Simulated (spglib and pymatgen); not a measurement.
Na₃Ca(BO₂)₅ in P-1

Space group P-1 (No. 2); a = 7.253 Å, b = 7.484 Å, c = 9.703 Å, α = 69.55°, β = 80.60°, γ = 61.33°

| atom | site | symmetry | x | y | z |
|---|---|---|---|---|---|
| Na | 2i | 1 | 0.7886 | 0.2196 | 0.4499 |
| Na | 2i | 1 | 0.4726 | 0.2602 | 0.7504 |
| Na | 2i | 1 | 0.0446 | 0.7966 | 0.1719 |
| Ca | 2i | 1 | 0.5392 | 0.2480 | 0.1168 |
| B | 2i | 1 | 0.1492 | 0.2693 | 0.2892 |
| B | 2i | 1 | 0.1787 | 0.1169 | 0.0854 |
| B | 2i | 1 | 0.2828 | 0.4475 | 0.3978 |
| B | 2i | 1 | 0.8400 | 0.4002 | 0.1305 |
| B | 2i | 1 | 0.2351 | 0.1345 | 0.5595 |
| O | 2i | 1 | 0.2777 | 0.9653 | 0.0225 |
| O | 2i | 1 | 0.0723 | 0.5974 | 0.7556 |
| O | 2i | 1 | 0.7584 | 0.0045 | 0.3085 |
| O | 2i | 1 | 0.2700 | 0.1346 | 0.1920 |
| O | 2i | 1 | 0.9679 | 0.2638 | 0.0484 |
| O | 2i | 1 | 0.2980 | 0.6223 | 0.3788 |
| O | 2i | 1 | 0.2465 | 0.4057 | 0.2768 |
| O | 2i | 1 | 0.6345 | 0.5132 | 0.1021 |
| O | 2i | 1 | 0.3008 | 0.2914 | 0.5364 |
| O | 2i | 1 | 0.1585 | 0.1294 | 0.4393 |

Task: List all atoms of the conventional cell.

Result: 38 atoms, in fractional coordinates:

```tsv
atom	x	y	z
Na	0.2114	0.7804	0.5501
Na	0.7886	0.2196	0.4499
Na	0.4726	0.2602	0.7504
Na	0.5274	0.7398	0.2496
Na	0.0446	0.7966	0.1719
Na	0.9554	0.2034	0.8281
Ca	0.4608	0.7520	0.8832
Ca	0.5392	0.2480	0.1168
B	0.1492	0.2693	0.2892
B	0.8508	0.7307	0.7108
B	0.1787	0.1169	0.0854
B	0.8213	0.8831	0.9146
B	0.2828	0.4475	0.3978
B	0.7172	0.5525	0.6022
B	0.1600	0.5998	0.8695
B	0.8400	0.4002	0.1305
B	0.2351	0.1345	0.5595
B	0.7649	0.8655	0.4405
O	0.2777	0.9653	0.0225
O	0.7223	0.0347	0.9775
O	0.0723	0.5974	0.7556
O	0.9277	0.4026	0.2444
O	0.2416	0.9955	0.6915
O	0.7584	0.0045	0.3085
O	0.2700	0.1346	0.1920
O	0.7300	0.8654	0.8080
O	0.0321	0.7362	0.9516
O	0.9679	0.2638	0.0484
O	0.2980	0.6223	0.3788
O	0.7020	0.3777	0.6212
O	0.2465	0.4057	0.2768
O	0.7535	0.5943	0.7232
O	0.3655	0.4868	0.8979
O	0.6345	0.5132	0.1021
O	0.3008	0.2914	0.5364
O	0.6992	0.7086	0.4636
O	0.1585	0.1294	0.4393
O	0.8415	0.8706	0.5607
```

Coordinates from mp-614628 of the Materials Project (computed, not measured). By spglib and pymatgen, symprec 0.01 Å.
